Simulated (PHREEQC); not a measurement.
Predominance of Ag at 25 °C: total Ag 6e-08 mol/kgw, Cl 0.0001, F 0.0018, in an inert sodium salt; pH is set by adding NaOH or an inert acid, and the ionic strength runs from 0.016 to 0.15 mol/kgw over the map. No CO2 enters from the air. The second axis is pe, inside the stability field of water, with full redox equilibrium. The run lets Cerargyrite, Ag2O, AgMetal precipitate or redissolve, and no other solid.  Each point names the form that holds most of the Ag.

Computed with PHREEQC (ion-association model, wateq4f.dat).

Task: Which form predominates at each of these points? (1) pH 11, pe 4 (Eh 0.24 V); (2) pH 2, pe 7 (Eh 0.41 V); (3) pH 12, pe 0 (Eh 0.00 V); (4) pH 1, pe 14 (Eh 0.83 V).

Result: (1) AgMetal (solid); (2) Ag+; (3) AgMetal (solid); (4) Ag+.

Phases and species missing from the database can't appear, and slow reactions may keep a real system off this map.  Bromine and chlorine redox is not in the database.
